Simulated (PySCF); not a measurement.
Gas-phase reaction: GaH₃ + 3 NH → GaNH₂ + 2 NH₂

Computed with PySCF and rigid-rotor harmonic-oscillator thermochemistry at 1 bar. † marks an energy on the PBE0/def2-TZVP geometry and frequencies; other levels use their own. CCSD(T) freezes the core. Open shells (unrestricted): NH (multiplicity 3), NH₂ (multiplicity 2); the rest are closed-shell singlets. Ga: all electrons, no relativistic terms. GaH₃, GaNH₂: computed as isolated molecules; such fragments, hydroxides, amides, oligomers or adducts are transient or little studied in the gas. CCSD(T) isn't extrapolated to the basis-set limit.

PBE0/def2-SVP† gives ΔH°(298 K) = -720 kJ.

Q: What do PBE0/def2-TZVP, CCSD(T)/def2-TZVPP†, CCSD(T)/def2-SVP† give?

A: PBE0/def2-TZVP: -730 kJ; CCSD(T)/def2-TZVPP†: -700 kJ; CCSD(T)/def2-SVP†: -651 kJ. For scale, ΔH°(298 K) is -720 kJ at this level, -737 kJ at ωB97M-V/def2-TZVP†, and runs from -1210 to -332 kJ over the 20 levels computed.
